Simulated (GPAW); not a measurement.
Band structure of TiO (P1, 2 atoms in the cell).

```
TiO
1.0
    2.81016     0.00000     0.00000
   -1.40508     2.43367     0.00000
    0.00000     0.00000     2.82385
Ti O
1 1
Direct
  0.67449   0.34185   0.99254
  0.99218   0.99149   0.50746
```

Method of the run: PBEsol, GPAW PAW datasets PBEsol (made by gpaw-setup) (plane waves; GPAW).

Settings: mode = pw; ecut = 900 eV; xc = PBEsol; kpts = 11 11 10; mesh shift (steps) = 0 0 0; occupations.name = fermi-dirac; occupations.width = 0.1 eV; nbands = -6; convergence.density = 1e-05 e/electron; convergence.energy = 1e-05 eV/electron; symmetry.symmorphic = false; symmetry.tolerance = 0.0005; maxiter = 100; bandpath_npoints = 40.

The starting cell comes from a database of computed structures (which also holds hypothetical and non-ambient phases and stackings), without a prior relaxation at this level. Its atoms were displaced at random from the sites of space group no. 187. Spin polarisation is off, so a magnetic state, if there is one, cannot be reached.

Levels in eV from the Fermi level, bands 6 to 13:
```
point      6      7      8      9    10    11    12    13
-----  -----  -----  -----  -----  ----  ----  ----  ----
Γ      -5.66  -5.62  -5.47  -2.90  1.41  1.68  1.87  2.14
M      -8.96  -6.42  -5.43  -2.42  1.63  2.02  2.61  3.04
K      -7.99  -7.40  -6.52  -0.20  0.57  0.88  1.24  3.87
A      -9.34  -5.44  -5.13   0.02  0.05  0.86  1.71  2.18
L      -8.09  -7.96  -6.68  -0.63  1.75  2.99  3.08  3.69
H      -8.70  -7.80  -6.29  -0.29  1.91  2.78  3.44  3.82
```

Bands cross the Fermi level along this path, so the cell is metallic at this level.
